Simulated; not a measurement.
# V_B in BP (F-43m): charge-transition levels and formation energies

Charge states of V_B in BP (F-43m), set against the band edges. Model: a cell of 24 host atoms with 1 B taken out.

Method: place-levels on r2SCAN runs: charge-transition levels and formation energies with image-charge correction and potential alignment at the atomic sites; PAW set soft_1.

### 1. The structure

The cell holds 23 atoms: 11 B and 12 P. Its edges and angles: a = 6.415 Å, b = 6.415 Å, c = 9.623 Å, α = 60.0°, β = 60.0°, γ = 60.0°. It derives from BP (space group F-43m). Nearest the centre at fractional (0.500, 0.500, 0.667): P4 at 1.96 Å, P6 at 1.96 Å, P16 at 1.96 Å, P10 at 1.96 Å, B21 at 3.21 Å, B9 at 3.21 Å, B5 at 3.21 Å, B11 at 3.21 Å.

The host's dielectric constants go in as inputs: 9.31 for the electrons alone, 9.42 with the ions, computed on the host (DFPT, PBEsol, on the r2SCAN cell), and a cell off the functional's own equilibrium shifts the ionic part.

The cell's shortest repeat is 6.4 Å.

### 2. The runs of each charge state

Levels follow from differences of total energies between charge states, each relaxed by itself.

Random displacements of about 0.05 Å break the site symmetry at the start, so that the relaxation can reach a distorted minimum if there is one. Forces are taken on a 2×2×2 shifted mesh. The cell holds 3 electrons more than the neutral one, with a uniform background that keeps it neutral on the whole.

The sampling was tested on the host first: at the k-points planned (1x1x1 shifted 0.25 0.25 0.25) its energy lies 0.200 eV an atom from the dense-mesh value, so the final energies take a denser sampling.

One of the inputs; charge, spin and start change from state to state.

File qm3.relax/input.yaml:

```yaml
crystal:
  lattice:
    - [0.0, 4.53637082, 4.53637082]
    - [4.53637082, 0.0, 4.53637082]
    - [6.80455623, 6.80455623, 0.0]
  atoms:
    - { symbol: B, position: [0.0, 0.0, 0.0] }
    - { symbol: P, position: [0.375, 0.375, 0.25] }
    - { symbol: B, position: [0.0, 0.0, 0.33333333] }
    - { symbol: P, position: [0.375, 0.375, 0.58333333] }
    - { symbol: B, position: [0.0, 0.0, 0.66666667] }
    - { symbol: P, position: [0.375, 0.375, 0.91666667] }
    - { symbol: B, position: [0.0, 0.5, 0.0] }
    - { symbol: P, position: [0.375, 0.875, 0.25] }
    - { symbol: B, position: [0.0, 0.5, 0.33333333] }
    - { symbol: P, position: [0.375, 0.875, 0.58333333] }
    - { symbol: B, position: [0.0, 0.5, 0.66666667] }
    - { symbol: P, position: [0.375, 0.875, 0.91666667] }
    - { symbol: B, position: [0.5, 0.0, 0.0] }
    - { symbol: P, position: [0.875, 0.375, 0.25] }
    - { symbol: B, position: [0.5, 0.0, 0.33333333] }
    - { symbol: P, position: [0.875, 0.375, 0.58333333] }
    - { symbol: B, position: [0.5, 0.0, 0.66666667] }
    - { symbol: P, position: [0.875, 0.375, 0.91666667] }
    - { symbol: B, position: [0.5, 0.5, 0.0] }
    - { symbol: P, position: [0.875, 0.875, 0.25] }
    - { symbol: B, position: [0.5, 0.5, 0.33333333] }
    - { symbol: P, position: [0.875, 0.875, 0.58333333] }
    - { symbol: P, position: [0.875, 0.875, 0.91666667] }
  host:
    repeats: [2, 2, 3]
    atoms:
      - { symbol: B, position: [0.0, 0.0, 0.0] }
      - { symbol: P, position: [0.75, 0.75, 0.75] }
total_charge: -3
basis:
  ecutwfc: 500
  xc_grid: 2
hamiltonian:
  xc: r2scan
  pseudopotentials: { kind: paw, paw: { folder: soft_1 } }
kpoints:
  mp_grid: { grid: [2, 2, 2], shift: [0.5, 0.5, 0.5] }
scf:
  occupations: { method: fixed }
  max_iter: 100
output:
  forces: true
  charged_corrections:
    epsilon: 9.31
    static_epsilon: 9.42
    defect_position: [0.5, 0.5, 0.666667]
relax:
  f_tol: 0.02
  max_steps: 80
  random_displacement: { amplitude: 0.05, seed: 2004 }
checkpoint:
  write: "../qm3.relax.run"
  compress: false
  write_wavefunctions: true
  write_every: 100000
```

Command:

```bash
$ dft run input.yaml --threads 8 --pin off --max-ram 15073MiB --backend cpu --events-out ev --progress --plain --runs-dir out
```

The energy is taken again at a 3×3×3 Γ-centred mesh, on the same structure.

The run of this state that the levels use, under r2SCAN:

File qm3.point/input.yaml:

```yaml
crystal:
  checkpoint: "../qm3.relax.run"
  host: checkpoint
total_charge: -3
basis:
  ecutwfc: 500
  xc_grid: 2
hamiltonian:
  xc: r2scan
  pseudopotentials: { kind: paw, paw: { folder: soft_1 } }
kpoints:
  mp_grid: { grid: [3, 3, 3] }
scf:
  occupations: { method: fermi_dirac, width: 0.01 }
  max_iter: 100
output:
  forces: true
  eigenvalues: true
  charged_corrections:
    epsilon: 9.31
    static_epsilon: 9.42
    defect_position: [0.5, 0.5, 0.666667]
  eigenstates: { localisation: true }
  populations: true
checkpoint:
  read: "../qm3.relax.run"
  write: "../qm3.point.run"
  compress: false
  write_wavefunctions: false
  write_every: 100000
```

Relaxations under r2SCAN at a 2×2×2 shifted mesh; times on 8 threads of AMD EPYC 7R43, shared host:

```csv
charge,moment (μB),occupations,outcome,steps,largest displacement against the far atoms (Å),time
−3,0,fixed,converged,5,0.15,15 s
−2,1,fixed,converged,5,0.07,43 s
−1,0,fixed,converged,5,0.06,17 s
0,1,fixed,converged,7,0.11,52 s
+1,0,fixed,converged,7,0.29,21 s
0,3,fixed,converged,6,0.05,42 s
−3,2,fixed,converged,6,0.06,41 s
−2,3,fixed,converged,5,0.04,33 s
−1,2,fixed,converged,5,0.04,34 s
+1,2,fixed,converged,8,0.12,47 s
```

Single points under r2SCAN at a 3×3×3 Γ-centred mesh; times on 8 threads of AMD EPYC 7R43, shared host:

```csv
charge,moment (μB),occupations,outcome,time
−3,0,fermi-dirac,converged,12 s
−2,1,fermi-dirac,converged,32 s
−1,0,fermi-dirac,converged,12 s
0,1,fermi-dirac,converged,37 s
+1,0,fermi-dirac,converged,14 s
0,3,fermi-dirac,converged,32 s
−3,2,fermi-dirac,converged,45 s
−2,3,fermi-dirac,converged,35 s
−1,2,fermi-dirac,converged,37 s
+1,2,fermi-dirac,converged,39 s
```

Distances (Å) from the ideal centre to the nearest atoms after relaxation with r2SCAN:

```csv
charge,moment (μB),1.,2.,3.,4.,5.,6.
−3,0,P 1.82,P 1.86,P 1.89,P 1.90,B 3.15,B 3.19
−3,2,P 1.91,P 1.91,P 1.93,P 1.94,B 3.16,B 3.19
−2,1,P 1.90,P 1.92,P 1.92,P 1.94,B 3.15,B 3.19
−2,3,P 1.93,P 1.96,P 1.96,P 1.98,B 3.20,B 3.20
−1,0,P 1.96,P 1.96,P 1.97,P 1.97,B 3.16,B 3.17
−1,2,P 1.92,P 1.96,P 1.96,P 1.98,B 3.19,B 3.19
0,1,P 1.98,P 1.98,P 2.01,P 2.07,B 3.18,B 3.19
0,3,P 1.97,P 2.00,P 2.01,P 2.02,B 3.19,B 3.20
+1,0,P 1.93,P 2.09,P 2.09,P 2.24,B 3.17,B 3.18
+1,2,P 2.06,P 2.07,P 2.08,P 2.08,B 3.18,B 3.21
```

### 3. Placing the levels, r2SCAN

A charged cell interacts with its images and the background, and its potential has another zero than the host's. place-levels removes the first by a point-charge model, screened by the static dielectric constant since the ions have relaxed around the charge, and the second by comparing potentials at atoms far from the defect.

The host is a run of the defect-free crystal in the same cutoffs, grids and k-points, so that basis and sampling errors cancel in part in the differences. The host is run in a cell of 2 atoms on a matching mesh. Its band edges are searched through the zone by a band path, so the gap is smaller than, or equal to, that on the mesh. Chemical potentials are energies per atom of B (alpha-rhombohedral (B12)), run with the same functional and cutoff.

File levels.point.yaml:

```yaml
host:
  run: host.point.run
states: [qm3.point.run, qm2_M1.point.run, qm1.point.run, q0_M1.point.run, qp1.point.run, q0_M3.point.run, qm3_M2.point.run, qm2_M3.point.run, qm1_M2.point.run, qp1_M2.point.run]
geometry_from:
  qm3.point.run: qm3.relax.run
  qm2_M1.point.run: qm2_M1.relax.run
  qm1.point.run: qm1.relax.run
  q0_M1.point.run: q0_M1.relax.run
  qp1.point.run: qp1.relax.run
  q0_M3.point.run: q0_M3.relax.run
  qm3_M2.point.run: qm3_M2.relax.run
  qm2_M3.point.run: qm2_M3.relax.run
  qm1_M2.point.run: qm1_M2.relax.run
  qp1_M2.point.run: qp1_M2.relax.run
  host.point.run: host.relax.run
chemical_potentials:
  B:
    energy: -156.554104
    dataset: <sha256 of the dataset>
epsilon: 9.31
static_epsilon: 9.42
vertical:
  - { from: qm3.point.run, to: qm3.point_neutral.run }
  - { from: qm2_M1.point.run, to: qm2_M1.point_neutral.run }
  - { from: qm1.point.run, to: qm1.point_neutral.run }
  - { from: qp1.point.run, to: qp1.point_neutral.run }
  - { from: qm3_M2.point.run, to: qm3_M2.point_neutral.run }
  - { from: qm2_M3.point.run, to: qm2_M3.point_neutral.run }
  - { from: qm1_M2.point.run, to: qm1_M2.point_neutral.run }
  - { from: qp1_M2.point.run, to: qp1_M2.point_neutral.run }
```

Command:

```bash
$ dft place-levels levels.point.yaml -- --threads 8 --pin off --max-ram 15073MiB
```

Numbers of over 12 decimals in the logs are rounded to 6 here.

The program printed:

```text
[... repeated set-up lines and file paths are left out, and long positions are rounded to six places ...]
(+1/0) 0.086 eV beneath the valence edge, in the valence band
(0/-1) 0.757 eV above the valence edge, 0.639 eV under the conduction edge
(-1/-2) 1.550 eV above the valence edge (+1.751 eV without the band-filling correction), in the conduction band; not on the lower envelope
(-2/-3) 1.413 eV above the valence edge (+2.649 eV without the band-filling correction), in the conduction band; not on the lower envelope
(-1/-3) 1.481 eV above the valence edge (+2.200 eV without the band-filling correction), in the conduction band: charges between them are lowest nowhere
formation energy of charge +1: +3.824 eV with the Fermi level at the valence edge
formation energy of charge 0: +3.738 eV with the Fermi level at the valence edge
formation energy of charge -1: +4.495 eV with the Fermi level at the valence edge
formation energy of charge -2: +6.045 eV with the Fermi level at the valence edge
formation energy of charge -3: +7.458 eV with the Fermi level at the valence edge
vertical -3 to 0: no energy, since no alignment is typed
  the change from vertical[0].from (qm3.point.run) to vertical[0].to (qm3.point_neutral.run): by its potential at epsilon 9.31 it stands at 0.433 0.438 0.624, with an rms radius of about 2.1 Å (1.0 1.0 1.6 Å across the planes of the cell's vectors); [...]
vertical -2 to 0: no energy, since no alignment is typed
  the change from vertical[1].from (qm2_M1.point.run) to vertical[1].to (qm2_M1.point_neutral.run): by its potential at epsilon 9.31 it stands at 0.432 0.432 0.633, with an rms radius of about 2.0 Å (0.9 0.9 1.6 Å across the planes of the cell's vectors); [...]
vertical -1 to 0: no energy, since no alignment is typed
  the change from vertical[2].from (qm1.point.run) to vertical[2].to (qm1.point_neutral.run): by its potential at epsilon 9.31 it stands at 0.427 0.428 0.714, with an rms radius of about 2.4 Å (0.7 0.7 2.1 Å across the planes of the cell's vectors); [...]
vertical +1 to 0: no energy, since no alignment is typed
  the change from vertical[3].from (qp1.point.run) to vertical[3].to (qp1.point_neutral.run): by its potential at epsilon 9.31 it stands at 0.434 0.435 0.609, with an rms radius of about 2.0 Å (0.8 0.8 1.6 Å across the planes of the cell's vectors); [...]
vertical -3 to 0: no energy, since no alignment is typed
  the change from vertical[4].from (qm3_M2.point.run) to vertical[4].to (qm3_M2.point_neutral.run): by its potential at epsilon 9.31 it stands at 0.433 0.435 0.625, with an rms radius of about 2.8 Å (1.2 1.2 2.2 Å across the planes of the cell's vectors); [...]
vertical -2 to 0: no energy, since no alignment is typed
  the change from vertical[5].from (qm2_M3.point.run) to vertical[5].to (qm2_M3.point_neutral.run): by its potential at epsilon 9.31 it stands at 0.430 0.430 0.605, with an rms radius of about 3.1 Å (1.5 1.5 2.3 Å across the planes of the cell's vectors); [...]
vertical -1 to 0: no energy, since no alignment is typed
  the change from vertical[6].from (qm1_M2.point.run) to vertical[6].to (qm1_M2.point_neutral.run): by its potential at epsilon 9.31 it stands at 0.428 0.427 0.621, with an rms radius of about 1.9 Å (0.9 0.9 1.4 Å across the planes of the cell's vectors); [...]
vertical +1 to 0: no energy, since no alignment is typed
  the change from vertical[7].from (qp1_M2.point.run) to vertical[7].to (qp1_M2.point_neutral.run): by its potential at epsilon 9.31 it stands at 0.426 0.426 0.642, with an rms radius of about 2.3 Å (1.0 1.0 1.8 Å across the planes of the cell's vectors); [...]
  edges by r2scan, gap 1.396 eV; the host is sampled to repeats of 19.25 Å
  the defect's cells are sampled to repeats of 19.25 Å, like sampling
  charge +1: -10849.0205 eV with its correction of -0.221 eV, at epsilon 9.42, aligned at sites: -0.5469 eV, mean over 19 atomic sites at or beyond 3.21 Å from the defect at [0.5000, 0.5000, 0.6667], with -0.001696 for the charge's moments and without [...]
  states[4] (qp1.point.run): levels filled in part (TS 0.001 eV): its energy is of no whole electron's
  charge 0: +0.000 eV for its dipole among its images, +0.007 omitted
  charge -1: -10829.8645 eV with its correction of +0.789 eV, at epsilon 9.42, aligned at sites: -0.4637 eV, mean over 19 atomic sites at or beyond 3.21 Å from the defect at [0.5000, 0.5000, 0.6667], with -0.051112 for the charge's moments and without [...]
  charge -2: -10818.8707 eV with its correction of +2.006 eV, at epsilon 9.42, aligned at sites: -0.3516 eV, mean over 19 atomic sites at or beyond 3.21 Å from the defect at [0.5000, 0.5000, 0.6667], with +0.000000 for the charge's moments and without [...]
  charge -3: -10806.9789 eV with its correction of +3.774 eV, at epsilon 9.42, aligned at sites: -0.2813 eV, mean over 19 atomic sites at or beyond 3.21 Å from the defect at [0.5000, 0.5000, 0.6667], with +0.000000 for the charge's moments and without [...]
  states[0] (qm3.point.run): levels filled in part (TS 0.002 eV): its energy is of no whole electron's
  charge +1: states[9] (qp1_M2.point.run) stands 0.414 eV higher, with a moment of 2.00 μB against 0.00
  charge 0: states[5] (q0_M3.point.run) stands 0.936 eV higher, with a moment of 3.00 μB against 1.00
  charge -1: states[8] (qm1_M2.point.run) stands 0.367 eV higher, with a moment of 2.00 μB against 0.00
[...]
of states[0] (qm3.point.run): it parts from the run at its places by a charge that spreads by about 1.6 Å along one vector (1.4 Å or more is wide), by its potential at epsilon 9.31, taken for that of held ions (one typed too small widens it), where the cell [...]
  of states[9] (qp1_M2.point.run): it parts from the run at its places by a charge that spreads by about 1.8 Å along one vector (1.4 Å or more is wide), by its potential at epsilon 9.31, taken for that of held ions (one typed too small widens it), where the [...]
  of states[5] (q0_M3.point.run): 4 of its atoms bear a moment where their sites in the host bear none, a quarter or more of an element's: the host was run without spin, so run it with spin; [...]
  of states[8] (qm1_M2.point.run): it parts from the run at its places by a charge that spreads by about 0.9 Å along one vector (0.9 Å or more is wide), by its potential at epsilon 9.31, taken for that of held ions (one typed too small widens it), where the [...]
  of states[7] (qm2_M3.point.run): it parts from the run at its places by a charge that spreads by about 2.3 Å along one vector (1.4 Å or more is wide), by its potential at epsilon 9.31, taken for that of held ions (one typed too small widens it), where the [...]
  of states[6] (qm3_M2.point.run): it parts from the run at its places by a charge that spreads by about 2.2 Å along one vector (1.4 Å or more is wide), by its potential at epsilon 9.31, taken for that of held ions (one typed too small widens it), where the [...]
  vertical[0].from (qm3.point.run): levels filled in part (TS 0.002 eV): its energy is of no whole electron's
  of vertical[0].from (qm3.point.run): it parts from the run at its places by a charge that spreads by about 1.6 Å along one vector (1.4 Å or more is wide), by its potential at epsilon 9.31, taken for that of held ions (one typed too small widens it), where [...]
  vertical[0].to (qm3.point_neutral.run): levels filled in part (TS 0.003 eV): its energy is of no whole electron's
  of vertical[0].to (qm3.point_neutral.run): its moments are held at its close (magnetization.spin_locking), by a field of 0.200 eV a Bohr magneton, and its energy and levels are of the state that this holds: a run that lets them go can end lower; [...]
  of vertical[1].from (qm2_M1.point.run): its moments are held at its close (magnetization.spin_locking), by a field of 0.285 eV a Bohr magneton, and its energy and levels are of the state that this holds: a run that lets them go can end lower; [...]
  vertical[1].to (qm2_M1.point_neutral.run): levels filled in part (TS 0.001 eV): its energy is of no whole electron's
  of vertical[1].to (qm2_M1.point_neutral.run): its moments are held at its close (magnetization.spin_locking), by a field of 0.137 eV a Bohr magneton, and its energy and levels are of the state that this holds: a run that lets them go can end lower; [...]
  of vertical[2].from (qm1.point.run): it parts from the run at its places by a charge that spreads by about 2.1 Å along one vector (1.4 Å or more is wide), by its potential at epsilon 9.31, taken for that of held ions (one typed too small widens it), where [...]
  of vertical[2].to (qm1.point_neutral.run): its moments are held at its close (magnetization.spin_locking), by a field of 0.074 eV a Bohr magneton, and its energy and levels are of the state that this holds: a run that lets them go can end lower; [...]
  vertical[3].from (qp1.point.run): levels filled in part (TS 0.001 eV): its energy is of no whole electron's
  of vertical[3].from (qp1.point.run): it parts from the run at its places by a charge that spreads by about 1.6 Å along one vector (1.4 Å or more is wide), by its potential at epsilon 9.31, taken for that of held ions (one typed too small widens it), where [...]
  vertical[3].to (qp1.point_neutral.run): levels filled in part (TS 0.001 eV): its energy is of no whole electron's
  of vertical[3].to (qp1.point_neutral.run): its moments are held at its close (magnetization.spin_locking), by a field of 0.048 eV a Bohr magneton, and its energy and levels are of the state that this holds: a run that lets them go can end lower; [...]
  vertical[4].from (qm3_M2.point.run): levels filled in part (TS 0.002 eV): its energy is of no whole electron's
  of vertical[4].from (qm3_M2.point.run): its sublattices stand up to 0.0059 Å off the host's, which by the two runs' forces adds about +0.01 eV to its energy against the host's, and moves the band edges: relax the crystal first, and build the cells on it; [...]
  vertical[4].to (qm3_M2.point_neutral.run): levels filled in part (TS 0.001 eV): its energy is of no whole electron's
  of vertical[4].to (qm3_M2.point_neutral.run): its moments are held at its close (magnetization.spin_locking), by a field of 0.131 eV a Bohr magneton, and its energy and levels are of the state that this holds: a run that lets them go can end lower; [...]
  vertical[5].from (qm2_M3.point.run): levels filled in part (TS 0.003 eV): its energy is of no whole electron's
  of vertical[5].from (qm2_M3.point.run): 3 of its atoms bear a moment where their sites in the host bear none, a quarter or more of an element's: the host was run without spin, so run it with spin; [...]
  vertical[5].to (qm2_M3.point_neutral.run): levels filled in part (TS 0.002 eV): its energy is of no whole electron's
  of vertical[5].to (qm2_M3.point_neutral.run): it set out from the moments of a save, which an earlier run chose (saved_moments_taken); [...]
  vertical[6].from (qm1_M2.point.run): levels filled in part (TS 0.001 eV): its energy is of no whole electron's
  of vertical[6].from (qm1_M2.point.run): 3 of its atoms bear a moment where their sites in the host bear none, a quarter or more of an element's: the host was run without spin, so run it with spin; [...]
  vertical[6].to (qm1_M2.point_neutral.run): levels filled in part (TS 0.002 eV): its energy is of no whole electron's
  of vertical[6].to (qm1_M2.point_neutral.run): it set out from the moments of a save, which an earlier run chose (saved_moments_taken); [...]
  of vertical[7].from (qp1_M2.point.run): its moments are held at its close (magnetization.spin_locking), by a field of 0.450 eV a Bohr magneton, and its energy and levels are of the state that this holds: a run that lets them go can end lower; [...]
  of vertical[7].to (qp1_M2.point_neutral.run): it set out from the moments of a save, which an earlier run chose (saved_moments_taken); [...]
```

Elapsed: 1.4 s, on 8 threads of AMD EPYC 7R43, shared host.

(Continued in part 2 of 2.)

[Logs are printed without paths, hosts, clocks, repeated set-up lines and the standing remarks that a program may print on its own settings, such as how far it seeks lower states.]

[Hosts, paths, dates, database ids (printed as entryN), source tags and the programs' standing remarks are cut or masked in the printed files.]

[Where a table of states has a column of steps, it counts the stored structures, which are thinned; the runs took as many ionic steps or more.]

[A defect's name tells the site on which it was built; relaxed atoms can leave that site.]

[For some hosts the program warned that the k-mesh of the response run may be too coarse for force constants and the static dielectric constant; such warnings are not shown here.]
